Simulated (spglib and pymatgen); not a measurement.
```cif
data_Ge8Ni4Tm4
_chemical_formula_sum 'Tm4 Ni4 Ge8'
_space_group_name_H-M_alt 'Cmcm'
_space_group_IT_number 63
_space_group_name_Hall '-C 2c 2'
_cell_length_a 4.02664
_cell_length_b 16.65474
_cell_length_c 4.17172
_cell_angle_alpha 90.000
_cell_angle_beta 90.000
_cell_angle_gamma 90.000
loop_
_atom_site_label
_atom_site_type_symbol
_atom_site_symmetry_multiplicity
_atom_site_Wyckoff_symbol
_atom_site_fract_x
_atom_site_fract_y
_atom_site_fract_z
_atom_site_occupancy
Tm1 Tm 4 c 0.00000 0.10794 0.75000 1
Ni1 Ni 4 c 0.00000 0.67725 0.25000 1
Ge1 Ge 4 c 0.00000 0.54053 0.25000 1
Ge2 Ge 4 c 0.00000 0.25308 0.25000 1
```

How many optical modes are there at Γ, of which symmetry, and which show in IR and Raman spectra?

Point group mmm, 8 atoms in the primitive cell, 24 modes. Γ = 4Ag + 4B1g + 4B3g + 4B1u + 4B2u + 4B3u. Acoustic: B1u + B2u + B3u. IR active: 3B1u + 3B2u + 3B3u. Raman active: 4Ag + 4B1g + 4B3g. Silent: none. (Labels as in phonopy's character tables, standard setting.)

Can this crystal be polar, piezoelectric or chiral, and how many independent tensor components has it?


```
Property                                                                               Result
------------------------  -------------------------------------------------------------------
Point group                                                                               mmm
Centre of inversion                                                                       yes
Chiral (Sohncke) group                                                                     no
Spontaneous polarisation                                                            forbidden
Dielectric tensor                                       3 independent; non-zero ε11, ε22, ε33
Piezoelectric tensor                                                                 all zero
Elastic tensor            9 independent; non-zero C11, C12, C13, C22, C23, C33, C44, C55, C66
```

(Cartesian frame: a along x, b in the xy plane; Voigt indices.)

Structure: Materials Project mp-1079976, relaxed with DFT. Analysis: spglib and pymatgen, 0.01 Å.
